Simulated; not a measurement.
# 2H-YI2 monolayer in a perpendicular field

Aim: how the 2H-YI2 monolayer screens a field along its normal, and what the field does to its bands. A positive field points along +c.

Program: an electronic-structure code. Level of theory: plane-wave DFT, PBE-D3(BJ), built-in PAW. Results are calculated unless marked as measured.

## 1. The starting structure

The cell holds 3 atoms: 2 I and 1 Y. Its edges and angles: a = 4.233 Å, b = 4.233 Å, c = 39.377 Å, α = 90.0°, β = 90.0°, γ = 120.0°. Vacuum lies along c.

## 2. Relaxation

The starting cell is a guess, so the in-plane lattice and the atoms are relaxed first, with the slab cut off from its images along the normal.

The input, input.yaml:

```yaml
crystal:
  lattice:
    - [4.23324, 0.0, 0.0]
    - [-2.11662, 3.6660933803, 0.0]
    - [0.0, 0.0, 39.3774560198]
  atoms:
    - { symbol: I, position: [0.3333333333, 0.6666666667, 0.446956248] }
    - { symbol: "Y", position: [0.0, 0.0, 0.5], spin: 1.0 }
    - { symbol: I, position: [0.3333333333, 0.6666666667, 0.553043752] }
  periodic: [true, true, false]
magnetization:
  spin_polarized: true
kpoints:
  mp_grid: { grid: [12, 12, 1] }
hamiltonian:
  xc: pbe
  dispersion: d3bj
scf:
  occupations: { method: fermi_dirac, width: 0.05 }
  convergence: { dr2_threshold: 1.0e-09 }
relax:
  f_tol: 0.004
  max_steps: 90
  cell: {}
output:
  write_potential: true
  write_density: true
  volumetric_format: npy
```

Command:

```sh
$ dft run input.yaml --threads 4 --pin off --max-ram 6144MiB --backend cpu --events-out ev --progress --plain --runs-dir out
```

Numbers of over 12 decimals in the logs are rounded to 6 here.

Log:

```text
Warning: relax.cell: scf.convergence.dr2_threshold = 1e-9 eV is looser than the 1.49253538811e-10 eV advised for a relaxation that steers and ends on the stress (1e-10 eV for each atom of the cell: 3, times the square of relax.cell.stress_2d_tol = 0.05 N/m over 14.2 Å (the atoms' height at the walk's start and 5 Å past either face), 3.527e-2 GPa, over a crystal's default 0.05). What an SCF threshold leaves in a stress goes as its square root, and in the free energy as the threshold itself, and one threshold admits the most on a small cell: [figures from the program's tests cut] Set scf.convergence.dr2_threshold to 1.49253538811e-10 eV or tighter. [rest of the remark cut]
Engine: dft, x86_64-unknown-linux-gnu
Pseudopotentials: kind: paw
Pseudopotential: I, paw, valence charge 17, recommended cutoff 420 eV (normal), I.paw
Pseudopotential: Y, paw, valence charge 11, recommended cutoff 420 eV (normal), Y.paw
Functional definition: PBE
  parameter kappa = 0.804
  parameter beta = 0.066725
  exchange = pbe_x(kappa = kappa, mu = beta*pi^2/3)
  correlation = pbe_c(beta = beta)
Crystal: 3 atoms, lattice volume = 611.117 Å³
Basis set: ecut = 420 eV, 11909 PW (Γ), exchange–correlation on 60×60×540 points (8 copies of the dense FFT grid, shifted against one another)
Bands: 28, of which v1, the nominal top of the filled ones, is band 23 counted from 1 (22 counted from 0)
Symmetry: 12 space group operations
Space group: P-6m2 (ITA 187), of the structure as read, at distance tolerance 8.5e-5 Å
Magnetic group: BNS 187.209 (UNI 1439), of the structure as read, at distance tolerance 8.5e-5 Å
k-points: 19 of 144 (time reversal used)
Non-local potential: I, projectors of the file, l = 0: 2, l = 1: 2, l = 2: 2, l = 3: 2
Non-local potential: Y, projectors of the file, l = 0: 3, l = 1: 2, l = 2: 2, l = 3: 1
PAW form: soft (Blöchl's): semilocal exchange-correlation on the pseudo side does not see the compensation charge
PAW one-centre angular grid: I, 590 points (default); XC on 64 Gauss nodes
PAW one-centre angular grid: Y, 590 points (default); XC on 64 Gauss nodes
Initial density: superposition of atomic densities (neutral atoms: chi_scale 0, normalization atom)
Starting moments: Σ|m| = 1 μB on 1 of 3 sites
Initial wavefunctions: pseudopotential atomic-orbital guess
Functional: x = pbe(κ = 0.804, μ = 0.219515), c = pbe(β = 0.066725)
iter 1 solved again at ethr=8.82e-4 eV; its pass at ethr=3.10e-3 eV (dr2=3.97e-1 eV) is discarded
SCF iter   1: F=—  HF=-18878.862934 eV  |F-HF|=—  |Δ(HF+E_count)|=         —  Δρ=3.94e-3 (↑3.94e-3 ↓3.37e-3)  dr2=4.07e-1  dr2_m=2.69e-2  M=0.798 μB ∫|m|=0.843 μB  β_m=0.30  ethr=8.82e-4  ⟨swp⟩=1.6  Hψ=8571  notcnv=0
Mixer restart at iter 1: flushing history
preconditioner: auto → LDOS  [metal: Δε(μ)=0.061 eV  Ē_g=5.896 eV  σ=0.050 eV  W_gap=0.29  n_scr=52 (ndim 8)  ℏωp=5.4 eV  f_vac=0.787  D(μ)=2.02/eV (n_scr^D=8)]
spin=Collinear: LDOS preconditioning applied to the charge; magnetization (m = ρ↑ − ρ↓) channel mixes plain (no charge-response kernel on spin).
SCF iter   2: F=—  HF=-18878.863509 eV  |F-HF|=—  |Δ(HF+E_count)|=   5.74e-4  Δρ=2.79e-3 (↑2.79e-3 ↓2.24e-3)  dr2=1.22e-1  dr2_m=1.48e-2  M=0.863 μB ∫|m|=0.899 μB  β_m=0.47  ethr=8.82e-4  ⟨swp⟩=3.1  Hψ=1626  notcnv=0
SCF iter   3: F=—  HF=-18878.921965 eV  |F-HF|=—  |Δ(HF+E_count)|=         —  Δρ=1.13e-3 (↑1.13e-3 ↓9.76e-4)  dr2=1.67e-2  dr2_m=2.91e-3  M=0.951 μB ∫|m|=0.979 μB  β_m=0.47  ethr=2.70e-4  ⟨swp⟩=3.9  Hψ=2166  notcnv=0
SCF iter   4: F=—  HF=-18878.934409 eV  |F-HF|=—  |Δ(HF+E_count)|=   1.24e-2  Δρ=6.03e-4 (↑6.03e-4 ↓6.02e-4)  dr2=3.93e-3  dr2_m=1.02e-3  M=0.979 μB ∫|m|=1.009 μB  β_m=0.68  ethr=3.72e-5  ⟨swp⟩=2.7  Hψ=1800  notcnv=0  defer=2
SCF iter   5: F=—  HF=-18878.942011 eV  |F-HF|=—  |Δ(HF+E_count)|=   7.60e-3  Δρ=1.18e-4 (↑1.05e-4 ↓1.18e-4)  dr2=3.48e-4  dr2_m=2.60e-5  M=0.992 μB ∫|m|=1.025 μB  β_m=0.72  ethr=8.74e-6  ⟨swp⟩=2.9  Hψ=2055  notcnv=0  defer=10
SCF iter   6: F=—  HF=-18878.942306 eV  |F-HF|=—  |Δ(HF+E_count)|=   2.95e-4  Δρ=2.90e-5 (↑2.69e-5 ↓2.90e-5)  dr2=3.24e-5  dr2_m=8.10e-7  M=0.993 μB ∫|m|=1.026 μB  β_m=0.70  ethr=7.72e-7  ⟨swp⟩=3.0  Hψ=1721  notcnv=0  defer=10
SCF iter   7: F=—  HF=-18878.942308 eV  |F-HF|=—  |Δ(HF+E_count)|=   2.35e-6  Δρ=8.29e-6 (↑6.75e-6 ↓8.29e-6)  dr2=9.65e-7  dr2_m=1.21e-7  M=0.993 μB ∫|m|=1.026 μB  β_m=0.79  ethr=7.19e-8  ⟨swp⟩=2.9  Hψ=1726  notcnv=0  defer=10
SCF iter   8: F=—  HF=-18878.942310 eV  |F-HF|=—  |Δ(HF+E_count)|=   2.05e-6  Δρ=2.04e-6 (↑2.04e-6 ↓1.74e-6)  dr2=4.34e-8  dr2_m=7.60e-9  M=0.993 μB ∫|m|=1.026 μB  β_m=0.79  ethr=2.14e-9  ⟨swp⟩=3.2  Hψ=2095  notcnv=0  defer=10
SCF iter   9: F=—  HF=-18878.942310 eV  |F-HF|=—  |Δ(HF+E_count)|=   1.22e-7  Δρ=5.75e-7 (↑5.75e-7 ↓4.56e-7)  dr2=2.10e-9  dr2_m=9.15e-10  M=0.993 μB ∫|m|=1.026 μB  β_m=0.81  ethr=9.64e-11  ⟨swp⟩=3.1  Hψ=2209  notcnv=0  defer=10
SCF iter  10: F=—  HF=-18878.942310 eV  |F-HF|=—  |Δ(HF+E_count)|=   9.32e-9  Δρ=1.61e-7 (↑1.61e-7 ↓1.25e-7)  dr2=1.63e-10  dr2_m=8.08e-11  M=0.993 μB ∫|m|=1.026 μB  β_m=0.81  ethr=4.66e-12  ⟨swp⟩=3.3  Hψ=2339  notcnv=0  defer=10
SCF iter  11: F=-18878.942310 eV  HF=-18878.942310 eV  |F-HF|=2.33e-10  |Δ(HF+E_count)|=   1.01e-9  Δρ=4.79e-8 (↑4.79e-8 ↓4.27e-8)  dr2=3.86e-11  dr2_m=8.35e-12  M=0.993 μB ∫|m|=1.026 μB  ethr=1.00e-12  ⟨swp⟩=7.2  Hψ=6555  notcnv=0
SCF 1 converged in 11 iterations: F = -18878.942310 eV  dr2 = 3.86e-11
  greatest PAW one-centre occupation: 0.999 electrons in one spin orbital (limit 2), on the I atom at site 2 (counted from 0), in its partial waves of l = 2
relax step   1: F+E_penalty+E_count = -18878.94231040 eV  Δ(F+E_penalty+E_count) = +0.000e0 eV  max|allowed force component| = 5.900e-1 eV/Å  Δτ_max = 0.0000 Å  P = -2.874 N/m  Ω = 611.117 Å³  fix = [c, alpha, beta]  reactions: c -0.000 N/m  (11 SCF iters, accepted)
Crystal: 3 atoms, lattice volume = 589.056 Å³
Basis set: ecut = 420 eV, 11381 PW (Γ), exchange–correlation on 60×60×540 points (8 copies of the dense FFT grid, shifted against one another)
Initial density: handed on by an earlier stage of this run
Starting moments: Σ|m| = 1 μB on 1 of 3 sites; this step starts from the density that it was given
Initial wavefunctions: those handed on with the density
iter 1 solved again at ethr=2.94e-4 eV; its pass at ethr=3.10e-3 eV (dr2=1.32e-1 eV) is discarded
SCF iter   1: F=—  HF=-18879.097107 eV  |F-HF|=—  |Δ(HF+E_count)|=         —  Δρ=1.44e-3 (↑1.32e-3 ↓1.44e-3)  dr2=1.37e-1  dr2_m=4.24e-4  M=0.941 μB ∫|m|=0.979 μB  β_m=0.30  ethr=2.94e-4  ⟨swp⟩=2.1  Hψ=7938  notcnv=0
[...]
SCF iter   8: F=-18879.112149 eV  HF=-18879.112149 eV  |F-HF|=1.54e-9  |Δ(HF+E_count)|=   2.94e-9  Δρ=1.44e-7 (↑1.44e-7 ↓1.11e-7)  dr2=8.10e-11  dr2_m=6.03e-11  M=0.972 μB ∫|m|=1.006 μB  ethr=2.22e-12  ⟨swp⟩=8.9  Hψ=7730  notcnv=0
SCF 3 converged in 8 iterations: F = -18879.112149 eV  dr2 = 8.10e-11
relax step   3: F+E_penalty+E_count = -18879.11214908 eV  Δ(F+E_penalty+E_count) = -3.251e-2 eV  max|allowed force component| = 7.979e-2 eV/Å  Δτ_max = 0.0342 Å  P = -0.378 N/m  Ω = 567.990 Å³  energy of the carried Pulay correction = +6.271e-4 eV  fix = [c, alpha, beta]  reactions: c -0.000 N/m  (8 SCF iters, accepted)
[...]
relax step   4: F+E_penalty+E_count = -18879.11813397 eV  Δ(F+E_penalty+E_count) = -5.985e-3 eV  max|allowed force component| = 1.184e-2 eV/Å  Δτ_max = 0.0300 Å  P = +0.102 N/m  Ω = 554.847 Å³  energy of the carried Pulay correction = +8.275e-4 eV  fix = [c, alpha, beta]  reactions: c +0.000 N/m  (8 SCF iters, accepted)
[...]
relax step   5: F+E_penalty+E_count = -18879.11824306 eV  Δ(F+E_penalty+E_count) = -1.091e-4 eV  max|allowed force component| = 2.718e-3 eV/Å  Δτ_max = 0.0002 Å  P = +0.018 N/m  Ω = 556.266 Å³  energy of the carried Pulay correction = +8.056e-4 eV  fix = [c, alpha, beta]  reactions: c +0.000 N/m  (7 SCF iters, accepted)
Basis set: ecut = 420 eV, 10859 PW (Γ), exchange–correlation on 54×54×540 points (8 copies of the dense FFT grid, shifted against one another)
Initial wavefunctions: pseudopotential atomic-orbital guess (no wavefunctions were taken with the density)
iter 1 solved again at ethr=4.85e-7 eV; its pass at ethr=3.10e-3 eV (dr2=2.18e-4 eV) is discarded
SCF iter   1: F=—  HF=-18879.117382 eV  |F-HF|=—  |Δ(HF+E_count)|=         —  Δρ=1.28e-5 (↑1.25e-5 ↓1.28e-5)  dr2=5.61e-7  dr2_m=7.26e-9  M=0.982 μB ∫|m|=1.014 μB  β_m=0.65  ethr=4.85e-7  ⟨swp⟩=6.0  Hψ=11697  notcnv=0
preconditioner: auto → Resta (q_TF=auto, 1.794 Å⁻¹)  ε∞=1.8  [insulator: Δε(μ)=0.126 eV  Ē_g=6.269 eV  σ=0.050 eV  W_gap=0.53  n_scr=22 (ndim 8)  ℏωp=5.7 eV  f_vac=0.793  D(μ)=0.31/eV (n_scr^D=2)  ε∞_Penn≈1.8  vacuum switching on, ρ_ref=2.8e-3 e/Å³]
spin=Collinear: Resta preconditioning applied to the charge; magnetization (m = ρ↑ − ρ↓) channel mixes plain (no charge-response kernel on spin).
SCF iter   2: F=—  HF=-18879.117401 eV  |F-HF|=—  |Δ(HF+E_count)|=   1.92e-5  Δρ=4.29e-6 (↑4.16e-6 ↓4.29e-6)  dr2=6.52e-8  dr2_m=1.10e-9  M=0.982 μB ∫|m|=1.014 μB  β_m=0.57  ethr=1.25e-9  ⟨swp⟩=3.6  Hψ=2422  notcnv=0
SCF iter   3: F=—  HF=-18879.117401 eV  |F-HF|=—  |Δ(HF+E_count)|=   1.51e-7  Δρ=1.13e-6 (↑1.10e-6 ↓1.13e-6)  dr2=6.17e-9  dr2_m=8.63e-11  M=0.982 μB ∫|m|=1.014 μB  β_m=0.68  ethr=1.45e-10  ⟨swp⟩=3.1  Hψ=1641  notcnv=0
SCF iter   4: F=—  HF=-18879.117401 eV  |F-HF|=—  |Δ(HF+E_count)|=   1.36e-8  Δρ=1.78e-7 (↑1.78e-7 ↓1.68e-7)  dr2=1.68e-9  dr2_m=4.42e-12  M=0.982 μB ∫|m|=1.014 μB  β_m=0.62  ethr=1.37e-11  ⟨swp⟩=3.8  Hψ=2249  notcnv=0
SCF iter   5: F=-18879.117401 eV  HF=-18879.117401 eV  |F-HF|=1.56e-10  |Δ(HF+E_count)|=  4.00e-11  Δρ=6.42e-8 (↑6.42e-8 ↓6.20e-8)  dr2=7.36e-11  dr2_m=8.27e-13  M=0.982 μB ∫|m|=1.014 μB  ethr=2.22e-12  ⟨swp⟩=15.1  Hψ=7308  notcnv=0
SCF 6 converged in 5 iterations: F = -18879.117401 eV  dr2 = 7.36e-11
  greatest PAW one-centre occupation: 0.999 electrons in one spin orbital (limit 2), on the I atom at site 0 (counted from 0), in its partial waves of l = 2
relax step   6: F+E_penalty+E_count = -18879.11740088 eV  Δ(F+E_penalty+E_count) = +8.422e-4 eV  max|allowed force component| = 2.746e-3 eV/Å  Δτ_max = 0.0000 Å  P = +0.017 N/m  Ω = 556.266 Å³  fix = [c, alpha, beta]  reactions: c +0.000 N/m  stress off target by 1.73e-2 N/m on what of the cell is left free  SCF on the basis re-selected at this cell (its energy is not comparable with the rows above)  (5 SCF iters)
basis re-selected at this cell: Δ(F+E_penalty+E_count) = +8.422e-4 eV, ΔP = -0.001 N/m vs the last step (what re-selecting the basis moved, of the pressure what is left beyond the Pulay correction that the steps carried, after the strain that the cell walked since its last selection, with what the two solves' SCF thresholds leave and, on support functions, any second-order correction that the steps lacked; it is no measure of the basis error at this ecutwfc). The dense FFT grid was sized anew with the basis: this SCF ran on 27×27×270 points, the steps before it on 30×30×270, so part of this shift can come from that change (see relax.cell in the input reference). [rest of the remark cut]
WARN: The output density's exchange-correlation potential varies sharply where the density is thin. Do not read a vacuum level from v_tot or v_xc, or from such a field of the output density. On a cell that repeats whose density bears no net charge and no dipole along the vacuum's axis use v_es (v_loc + v_h of the components); under efield.dipole_correction with no amplitude use v_es + v_field, which holds any externa [...]
SCF converged after 5 iterations
Magnetization: 0.9819 μB (22.9910 up, 22.0090 down)
Absolute magnetization: 1.0152 μB (∫|ρ↑−ρ↓|, with the PAW one-centre terms)
Spin contamination: 0.0039 ħ² per cell (⟨S²⟩ above its minimum at these occupations)
Per-site moments (μB) at R_I (Å): [(0.013832, 1.274821), (0.391345, 1.274821), (0.013832, 1.274821)]
Free energy (F): -18879.117401 eV
Harris-Foulkes:  -18879.117401 eV  (|F-HF|=1.56e-10)
Internal energy: -18879.114249 eV  (E = F + TS)
E sigma→0 (E₀):  -18879.115825 eV
Entropy (-TS):   -0.003152 eV (-1.051 meV/atom)
Fermi energy:    -3.624431 eV
--- Per-component energies (eV) ---
  E_band       = -1424.143797
  E_kinetic    = 684.209487
  E_local      = -104707.872203  (includes V_loc(G=0)·N_el)
  E_nonlocal   = -131.201847
  E_hartree    = 52037.905525
  E_xc         = -430.325936
  E_vxc        = -457.489715  (∫ρ·V_xc dr)
  E_paw        = -12458.652329  (= ΣΔE_a)
  E_vpaw       = -887.601086  (= ΣTr[D̂ρ^β])
  E_aug_tail   = -0.000016  (compensation charges beyond the density's cutoff)
  E_ewald      = 46127.598000
  E_disp       = -0.774930  (pairwise vdW)
  E_smearing   = -0.003152  (= −TS)
  E_closure    = 0.000000  (closes the sum)
  Σ components = -18879.117401   (vs F -18879.117401, Δ=0.00e0)
--- Forces (eV/Å), atoms counted from 1 ---
  atom   1  I     -0.00000000    -0.00000000    -0.00274631
  atom   2  Y      0.00000000    -0.00000000     0.00000000
  atom   3  I     -0.00000000    -0.00000000     0.00274631
  max |Σ_I F_I| component: 2.78e-17 eV/Å
--- 2D stress c σ (N/m, compression-positive) ---
        0.017335      -0.000000      -0.000000
        0.000000       0.017335      -0.000000
       -0.000000      -0.000000       0.000000
  P = ½ c Tr σ = 0.0173 N/m
--- Band table (eV; the first three rows and the last of 38) ---
  k-point 0 ↑: bands = [... 19 lower, -6.6601, -6.3674, -6.3674, -3.7515, -2.3169, -2.3169, -2.1158, -1.7396, ... 1 higher]
  k-point 1 ↑: bands = [... 19 lower, -6.6695, -6.5693, -6.4467, -3.7761, -2.4108, -2.2807, -1.8056, -1.7834, ... 1 higher]
  k-point 2 ↑: bands = [... 19 lower, -7.0144, -6.6995, -6.6459, -3.9079, -2.4877, -2.1494, -1.8232, -1.3937, ... 1 higher]
  k-point 18 ↓: bands = [... 19 lower, -8.1181, -7.9724, -7.2558, -2.5350, -1.2737, -1.1890, -0.6652, -0.1267, ... 1 higher]
  the weakly bound empty levels are not read free of the cell's end (no_gap_told)
--- Relaxed structure (5 steps of the walk, 5 accepted, 1 SCFs on fresh bases) ---
  F+E_penalty+E_count = -18879.11740088 eV   max|allowed force component| = 2.746e-3 eV/Å   (the final SCF, on the basis selected at the relaxed cell)
  cell:  # Å, volume = 556.2657 Å³
    - [4.038797, -1.0793762813771152e-17, 0]
    - [-2.019398, 3.497701, 0]
    - [0, 0, 39.3774560198]
  atoms:
    - { symbol: I, position: [0.333333, 0.666667, 0.448492] }
    - { symbol: Y, position: [0, -2.8783559898885975e-17, 0.5] }
    - { symbol: I, position: [0.333333, 0.666667, 0.551508] }
```

It took 51 s on 4 threads of INTEL XEON PLATINUM 8581C at 2.30GHz (Emerald Rapids), shared host; peak memory 1.3 GiB.

Relaxation path:

| step | energy less that of the first step (eV) | largest force component (eV/Å) | volume (Å³) |
| --- | --- | --- | --- |
| 1 | 0.0000 | 0.5900 | 611.12 |
| 2 | -0.1373 | 0.1084 | 589.06 |
| 3 | -0.1698 | 0.0798 | 567.99 |
| 4 | -0.1758 | 0.0118 | 554.85 |
| 5 | -0.1759 | 0.0027 | 556.27 |
| 6* | -0.1751 | 0.0027 | 556.27 |

Relaxation steps marked * repeat the geometry before them on a plane-wave basis chosen anew for their cell, so energy and pressure can jump there.

The run keeps the 12 symmetry operations that it works with, so distortions that break them were not tested.

| cell as run | before | after | change |
| --- | --- | --- | --- |
| a (Å) | 4.233 | 4.039 | -4.6 % |
| b (Å) | 4.233 | 4.039 | -4.6 % |

The atoms that moved most (Å, along periodic axes as changes of fractional coordinates times the final cell, across vacuum about the mean position):

| atom | dx | dy | dz | length |
| --- | --- | --- | --- | --- |
| I1 | 0.000 | 0.000 | 0.060 | 0.060 |
| I3 | 0.000 | 0.000 | -0.060 | 0.060 |

The relaxed structure:

```cif
data_structure
_symmetry_space_group_name_H-M 'P 1'
_symmetry_Int_Tables_number 1
_cell_length_a 4.0388
_cell_length_b 4.0388
_cell_length_c 39.3775
_cell_angle_alpha 90.000
_cell_angle_beta 90.000
_cell_angle_gamma 120.000
_cell_volume 556.27
loop_
_atom_site_label
_atom_site_type_symbol
_atom_site_fract_x
_atom_site_fract_y
_atom_site_fract_z
_atom_site_occupancy
I1 I 0.33333 0.66667 0.44849 1
Y2 Y 0.00000 0.00000 0.50000 1
I3 I 0.33333 0.66667 0.55151 1
```

This step gave:

| Property | Result |
| --- | --- |
| energy at zero smearing | -18879.1158 eV |
| total moment | 0.9819 μB |
| site moments | 0.01383, 0.3913, 0.01383 μB |

Site moment by atom:

| atom | site moment (μB) |
| --- | --- |
| I1 | 0.014 |
| Y2 | 0.391 |
| I3 | 0.014 |

The lattice constant a goes from 4.233 to 4.039 Å.

(Part 1 of 3 ends here.)

[Logs are printed without paths, hosts, clocks, repeated set-up lines and the standing remarks that a program may print on its own settings, such as how far it seeks lower states.]

[Hosts, paths, dates, database ids (printed as entryN), source tags and the programs' standing remarks are cut or masked in the printed files.]

[Maps of the electrostatic potential energy from the program leave out the sawtooth potential of an applied field or a dipole correction, so their vacuum need not be flat; planar profiles and work functions include it.]
